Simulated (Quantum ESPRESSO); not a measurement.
**Band energies of Sr2NCl at -0.7 % isotropic strain**

```xyz
4
Lattice="1.9094 1.1024 6.9245 -1.9094 1.1024 6.9245 0.0000 -2.2048 6.9245" Properties=species:S:1:pos:R:3 pbc="T T T"
N      0.0000     0.0000    10.3868
Cl     0.0000     0.0000     0.0000
Sr     0.0000     0.0000    15.9784
Sr     0.0000     0.0000     4.7952
```

PBEsol (Quantum ESPRESSO, PseudoDojo norm-conserving, 84 Ry, without SOC); path ΓLB1,BZΓX,QFP1Z,LP; energies in eV from the valence-band maximum.

```
k (1/Å)  point  band 12  band 13  band 14  band 15  band 16  band 17  band 18  band 19
-------  -----  -------  -------  -------  -------  -------  -------  -------  -------
0.00         Γ    -3.81    -3.81    -0.97    -0.19    -0.19     2.17     3.50     4.37
0.43              -4.52    -3.95    -0.74    -0.59    -0.13     3.16     3.51     4.46
0.96         L    -4.68    -4.13    -1.14    -0.08    -0.07     2.61     3.58     4.79
1.45              -4.83    -4.70    -0.51    -0.34    -0.08     3.77     3.88     4.33
1.57        B1    -4.86    -4.69    -0.49    -0.38    -0.07     3.56     3.62     4.74
1.57         B    -4.86    -4.69    -0.49    -0.38    -0.07     3.56     3.62     4.74
1.88              -4.76    -4.36    -0.65    -0.38    -0.07     2.85     3.24     4.85
2.40              -4.02    -3.84    -1.29    -0.32    -0.26     3.17     4.08     4.14
2.61         Z    -3.79    -3.79    -1.49    -0.30    -0.30     3.08     4.01     4.63
2.83              -3.80    -3.80    -1.25    -0.25    -0.25     2.71     3.49     4.57
3.06         Γ    -3.81    -3.81    -0.97    -0.19    -0.19     2.17     3.50     4.37
3.37              -4.21    -3.90    -0.82    -0.56    -0.16     3.07     3.64     4.06
3.78              -4.78    -4.34    -0.66    -0.41    -0.07     3.38     3.89     4.42
4.19         X    -4.90    -4.70    -0.45    -0.41    -0.07     3.57     3.77     4.56
4.19         Q    -4.90    -4.70    -0.45    -0.41    -0.07     3.57     3.77     4.56
4.71         F    -4.74    -4.16    -0.80    -0.03     0.00     1.73     4.10     5.38
4.71        P1    -4.73    -4.15    -0.88    -0.04    -0.01     1.86     4.09     5.25
5.01              -4.84    -4.05    -0.74    -0.31    -0.06     2.16     3.81     4.98
5.51              -3.85    -3.80    -1.44    -0.30    -0.29     3.11     4.04     4.42
5.61         Z    -3.79    -3.79    -1.49    -0.30    -0.30     3.08     4.01     4.63
5.61         L    -4.68    -4.13    -1.14    -0.08    -0.07     2.61     3.58     4.79
5.91         P    -4.73    -4.15    -0.88    -0.04    -0.01     1.86     4.09     5.25
```

The PBEsol gap is direct, 1.73 eV at F. Another valence extremum on the path lies within 0.02 eV, too close to call.

Geometry strained from the cell relaxed with PBEsol, atoms relaxed again.
